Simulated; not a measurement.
## Y on Cu(110): change of the work function: cost of one run

Plane-wave DFT, PBE, built-in PAW. The cell holds 37 atoms.

input.yaml

```yaml
crystal:
  lattice:
    - [10.83, 0.0, 0.0]
    - [0.0, 7.6579664403, 0.0]
    - [0.0, 0.0, 24.2674481346]
  atoms:
    - { symbol: Cu, position: [0.1666666667, 0.1666666667, 0.3708671777] }
    - { symbol: Cu, position: [0.0, 0.0, 0.4234614074] }
    - { symbol: Cu, position: [0.1666666667, 0.1666666667, 0.4791890604] }
    - { symbol: Cu, position: [0.0, 0.0, 0.5272511853] }
    - { symbol: Cu, position: [0.1666666667, 0.5, 0.3708671777] }
    - { symbol: Cu, position: [0.0, 0.3333333333, 0.4234614074] }
    - { symbol: Cu, position: [0.1666666667, 0.5, 0.4791890604] }
    - { symbol: Cu, position: [0.0, 0.3333333333, 0.5272511853] }
    - { symbol: Cu, position: [0.1666666667, 0.8333333333, 0.3708671777] }
    - { symbol: Cu, position: [0.0, 0.6666666667, 0.4234614074] }
    - { symbol: Cu, position: [0.1666666667, 0.8333333333, 0.4791890604] }
    - { symbol: Cu, position: [0.0, 0.6666666667, 0.5272511853] }
    - { symbol: Cu, position: [0.5, 0.1666666667, 0.3708671777] }
    - { symbol: Cu, position: [0.3333333333, 0.0, 0.4234614074] }
    - { symbol: Cu, position: [0.5, 0.1666666667, 0.4791890604] }
    - { symbol: Cu, position: [0.3333333333, 0.0, 0.5272511853] }
    - { symbol: Cu, position: [0.5, 0.5, 0.3708671777] }
    - { symbol: Cu, position: [0.3333333333, 0.3333333333, 0.4234614074] }
    - { symbol: Cu, position: [0.5, 0.5, 0.4791890604] }
    - { symbol: Cu, position: [0.3333333333, 0.3333333333, 0.5272511853] }
    - { symbol: Cu, position: [0.5, 0.8333333333, 0.3708671777] }
    - { symbol: Cu, position: [0.3333333333, 0.6666666667, 0.4234614074] }
    - { symbol: Cu, position: [0.5, 0.8333333333, 0.4791890604] }
    - { symbol: Cu, position: [0.3333333333, 0.6666666667, 0.5272511853] }
    - { symbol: Cu, position: [0.8333333333, 0.1666666667, 0.3708671777] }
    - { symbol: Cu, position: [0.6666666667, 0.0, 0.4234614074] }
    - { symbol: Cu, position: [0.8333333333, 0.1666666667, 0.4791890604] }
    - { symbol: Cu, position: [0.6666666667, 0.0, 0.5272511853] }
    - { symbol: Cu, position: [0.8333333333, 0.5, 0.3708671777] }
    - { symbol: Cu, position: [0.6666666667, 0.3333333333, 0.4234614074] }
    - { symbol: Cu, position: [0.8333333333, 0.5, 0.4791890604] }
    - { symbol: Cu, position: [0.6666666667, 0.3333333333, 0.5272511853] }
    - { symbol: Cu, position: [0.8333333333, 0.8333333333, 0.3708671777] }
    - { symbol: Cu, position: [0.6666666667, 0.6666666667, 0.4234614074] }
    - { symbol: Cu, position: [0.8333333333, 0.8333333333, 0.4791890604] }
    - { symbol: Cu, position: [0.6666666667, 0.6666666667, 0.5272511853] }
    - { symbol: "Y", position: [0.1666666667, 0.1666666667, 0.6291328223] }
kpoints:
  mp_grid: { grid: [4, 4, 1] }
hamiltonian:
  xc: pbe
scf:
  occupations: { method: fermi_dirac, width: 0.1 }
  convergence: { dr2_threshold: 1.0e-08 }
efield:
  axis: 3
  dipole_correction: true
  ramp_position: 0.97
  ramp_width: 0.06
relax:
  f_tol: 0.02
  max_steps: 60
  constraints:
    - { sites: [0, 1, 4, 5, 8, 9, 12, 13, 16, 17, 20, 21, 24, 25, 28, 29, 32, 33] }
output:
  write_potential: true
  write_density: true
  volumetric_format: npy
```

Launch:

```sh
$ dft run input.yaml --threads 4 --pin off --max-ram 16384MiB --backend cpu --events-out ev --progress --plain --runs-dir out
```

The cutoff in use is 420 eV. For reference, a run of the same kind (5 atoms, 49 k-points, 53 bands and 4,397 plane waves; 73 SCF cycles) took 1.7 min and 0.8 GiB on the same hardware.

What time and memory should one allow on 4 threads of Arm Neoverse V2, shared host?

A cutoff of 420 eV is a sphere of radius 10.5 Å⁻¹, so a cell of 2013 Å³ holds about V·G³/6π² = 39,333 plane waves. At two electrons a band, the 695 electrons need 348 bands, and 69 more are carried. Symmetry cuts the 4×4×1 mesh from 16 to 9 points. The run has 9 k-points, 417 bands and 39,325 plane waves. Taking the work of a cycle as k-points × spins × bands × plane waves, that is 13 times the reference, or 22 min at the reference's 73 cycles. The run needed 92 SCF cycles over 7 ionic steps, which makes it about 27 min. One copy of the wavefunctions takes 2.2 GiB at 16 bytes a coefficient, against 0.17 GiB in the reference; grids, projectors and work arrays come on top. Measured: about 47 min, with a peak of 9.5 GiB. The run took longer than the estimate, which leaves out the steps that grow as the square of the band count.

[Logs are printed without paths, hosts, clocks, repeated set-up lines and the standing remarks that a program may print on its own settings, such as how far it seeks lower states.]

[Hosts, paths, dates, database ids (printed as entryN), source tags and the programs' standing remarks are cut or masked in the printed files.]

[Maps of the electrostatic potential energy from the program leave out the sawtooth potential of an applied field or a dipole correction, so their vacuum need not be flat; planar profiles and work functions include it.]
